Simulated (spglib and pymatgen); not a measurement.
# Hf₂Ge: one structure

Given:

```xyz
6
Lattice="-3.2903 3.2903 2.6465 3.2903 -3.2903 2.6465 3.2903 3.2903 -2.6465" Properties=species:S:1:pos:R:3 pbc="T T T"
Hf     1.0250     2.2653     2.6465
Hf     2.2653     1.0250     0.0000
Hf     1.0250     4.3153     0.0000
Hf     2.2653    -1.0250     2.6465
Ge     0.0000     0.0000     3.9697
Ge     0.0000     0.0000     1.3232
```

Question: What is the symmetry of this crystal? Give space group, standard cell and sites.

Answer: Tetragonal, point group 4/mmm, Pearson symbol tI12; the primitive cell holds 6 atoms. Sites, in one of the equivalent choices of origin:

Space group I4/mcm (No. 140); a = 6.5805 Å, b = 6.5805 Å, c = 5.2930 Å, α = 90.00°, β = 90.00°, γ = 90.00°

| atom | site | symmetry | x | y | z |
|---|---|---|---|---|---|
| Hf | 8h | m.2m | 0.1558 | 0.3442 | 0.0000 |
| Ge | 4a | 422 | 0.0000 | 0.0000 | 0.2500 |

Structure: Materials Project mp-9939, relaxed with DFT. Worked out with spglib and pymatgen to 0.01 Å.
